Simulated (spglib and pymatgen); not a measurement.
KBi₃F₁₀ structure problem

Space group Fm-3m (No. 225); a = b = c = 11.9367 Å, α = β = γ = 90.00°

```csv
atom,site,symmetry,x,y,z
K,8c,-43m,0.2500,0.2500,0.2500
Bi,24e,4m.m,0.0000,0.0000,0.2402
F,48i,m.m2,0.1650,0.1650,0.5000
F,32f,.3m,0.1154,0.1155,0.1155
```

### Question
List the spots of the zero-order Laue zone for the beam along [100].

### Answer
one of each Friedel pair, out to 0.53 1/Å (kinematic intensities, thin crystal, no double diffraction; above 0.5 % of the strongest):

```json
[
 {"hkl": "020", "g (1/Å)": "0.168", "d (Å)": "5.968", "I (%)": "6.5"},
 {"hkl": "002", "g (1/Å)": "0.168", "d (Å)": "5.968", "I (%)": "6.5"},
 {"hkl": "022", "g (1/Å)": "0.237", "d (Å)": "4.220", "I (%)": "9.1"},
 {"hkl": "0 2 -2", "g (1/Å)": "0.237", "d (Å)": "4.220", "I (%)": "9.1"},
 {"hkl": "040", "g (1/Å)": "0.335", "d (Å)": "2.984", "I (%)": "85"},
 {"hkl": "004", "g (1/Å)": "0.335", "d (Å)": "2.984", "I (%)": "85"},
 {"hkl": "044", "g (1/Å)": "0.474", "d (Å)": "2.110", "I (%)": "100"},
 {"hkl": "0 4 -4", "g (1/Å)": "0.474", "d (Å)": "2.110", "I (%)": "100"},
 {"hkl": "060", "g (1/Å)": "0.503", "d (Å)": "1.989", "I (%)": "15"},
 {"hkl": "006", "g (1/Å)": "0.503", "d (Å)": "1.989", "I (%)": "15"},
 {"hkl": "062", "g (1/Å)": "0.530", "d (Å)": "1.887", "I (%)": "1.8"},
 {"hkl": "0 6 -2", "g (1/Å)": "0.530", "d (Å)": "1.887", "I (%)": "1.8"},
 {"hkl": "026", "g (1/Å)": "0.530", "d (Å)": "1.887", "I (%)": "1.8"},
 {"hkl": "0 2 -6", "g (1/Å)": "0.530", "d (Å)": "1.887", "I (%)": "1.8"}
]
```

Coordinates from mp-1211670 of the Materials Project (computed, not measured). By spglib and pymatgen, symprec 0.01 Å.
